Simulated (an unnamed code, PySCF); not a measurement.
Reaction (SMILES): C=C1CC1 + 5 [H][H] (H2) → 4 C (CH4)
Structures are relaxed separately at B3LYP-D3(BJ)/def2-TZVP in the unnamed code.

Wanted: energy of full hydrogenation (enthalpy at 298 K, with B3LYP-D3(BJ) rigid-rotor harmonic-oscillator terms from PySCF), in kcal/mol. Correlated levels leave the core frozen unless marked. No spin-orbit coupling. Non-relativistic. CBS(X,Y): correlation extrapolated as X^-3; Hartree-Fock from the larger set. [CCSD(T)-MP2]/basis is that difference in the basis named.

From measured enthalpies of formation at 298 K: -119.2 kcal/mol (C=C1CC1 47.9, G2/97 table; [H][H] (H2) 0.0, ATcT 1.112; C (CH4) -17.8, ATcT 1.112). It holds spin-orbit effects, which the calculations lack, and core correlation, which the frozen-core levels lack. This is an older compilation, not checked against later work.

```tsv
level	program	energy of full hydrogenation (kcal/mol)	error against measurement
HF/STO-3G	unnamed code	-174.1	-54.9
HF/aug-cc-pVDZ	unnamed code	-133.6	-14.4
RI-HF/cc-pVQZ	unnamed code	-130.8	-11.6
BLYP/def2-TZVPD	unnamed code	-112.0	7.2
revPBE-D3(BJ)/def2-TZVPD	unnamed code + dftd3	-108.0	11.2
PBE0-D4/def2-TZVPD	unnamed code + dftd4	-120.2	-1.0
TPSSh/def2-TZVPD	PySCF	-113.3	5.9
r2SCANh/def2-TZVPD	unnamed code	-119.5	-0.3
r2SCAN0/def2-TZVPD	unnamed code	-122.7	-3.5
HSE06/def2-TZVPD	unnamed code	-121.6	-2.4
B2PLYP-D4/def2-TZVPD	unnamed code + dftd4	-116.8	2.4
SCS-MP2/cc-pVDZ	unnamed code	-119.3	-0.1
CCSD/6-31G*	unnamed code	-113.2	6.0
CCSD/cc-pVTZ	unnamed code	-123.1	-3.9
RI-MP2/CBS(cc-pVTZ,cc-pVQZ)+[CCSD(T)-MP2]/cc-pVTZ	unnamed code	-118.1	1.1
```
